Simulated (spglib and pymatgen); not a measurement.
Simulated powder pattern, Cu Kα1, λ = 1.54056 Å (kinematic, ideal powder, no thermal factors, no anomalous dispersion; the 14 strongest lines at most, above 1 %, up to 2θ = 90°):

```csv
2θ (°),I/Imax (%)
21.26,16
23.14,27
25.71,36
26.51,15
28.06,14
33.60,100
34.85,54
36.08,24
36.67,21
38.99,47
39.54,36
43.31,35
59.25,22
60.08,21
```

### Question
To which candidate does the pattern belong?
(A) Nd7Al7Co6, P4/mbm (No. 127), a = b = 13.8510 Å, c = 4.1752 Å, α = β = γ = 90.00°
(B) Nd2Co5B2, P6₃/mmc (No. 194), a = b = 5.1815 Å, c = 20.1079 Å, α = β = 90.00°, γ = 120.00°
(C) PrNdAl4, F-43m (No. 216), a = b = c = 8.0400 Å, α = β = γ = 90.00°
(D) NdCoSb3, Pbcm (No. 57), a = 12.7569 Å, b = 6.2025 Å, c = 12.1479 Å, α = β = γ = 90.00°

### Answer
A, Nd7Al7Co6, P4/mbm (No. 127), a = b = 13.8510 Å, c = 4.1752 Å, α = β = γ = 90.00°

Other candidates: PrNdAl4, DFT-relaxed, Materials Project mp-1219707; Nd2Co5B2, DFT-relaxed, Materials Project mp-1198836; NdCoSb3, DFT-relaxed, Materials Project mp-570956.

Coordinates from mp-4983 of the Materials Project (computed, not measured). Analysis: spglib and pymatgen, 0.01 Å.
